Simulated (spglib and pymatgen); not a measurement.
# Dy3(In2Co)2: one structure

An unreduced description of a crystal follows.

```cif
data_Co2Dy3In4
_chemical_formula_sum 'Co2 Dy3 In4'
_space_group_name_H-M_alt 'P 1'
_space_group_IT_number 1
_cell_length_a 8.63835
_cell_length_b 7.83718
_cell_length_c 3.63314
_cell_angle_alpha 90.000
_cell_angle_beta 65.129
_cell_angle_gamma 116.977
loop_
_space_group_symop_operation_xyz
  'x, y, z'
loop_
_atom_site_label
_atom_site_type_symbol
_atom_site_fract_x
_atom_site_fract_y
_atom_site_fract_z
_atom_site_occupancy
Co1 Co 0.41903 0.12591 0.03768 1
Co2 Co 0.08570 0.45924 0.87101 1
Dy1 Dy 0.46762 0.42279 0.48909 1
Dy2 Dy 0.12216 0.87762 0.83455 1
Dy3 Dy 0.66732 0.07733 0.28939 1
In1 In 0.75236 0.79258 0.70435 1
In2 In 0.33853 0.71240 0.11818 1
In3 In 0.83254 0.45892 0.62417 1
In4 In 0.08603 0.20642 0.37068 1
```

Task: Reduce this cell to its standard setting and name the space group.

Result: Hexagonal, point group -6, Pearson symbol hP9; the primitive cell holds 9 atoms. Sites, in one of the equivalent choices of origin:

Space group P-6 (No. 174); a = 7.8372 Å, b = 7.8372 Å, c = 3.6331 Å, α = 90.00°, β = 90.00°, γ = 120.00°

```tsv
atom	site	symmetry	x	y	z
Dy	3k	m..	0.0365	0.4184	0.5000
In	3j	m..	0.2528	0.2532	0.0000
In	1e	-6..	0.6667	0.3333	0.0000
Co	1b	-6..	0.0000	0.0000	0.5000
Co	1c	-6..	0.3333	0.6667	0.0000
```

Coordinates from mp-1207275 of the Materials Project (computed, not measured). (spglib and pymatgen; tolerance 0.01 Å.)
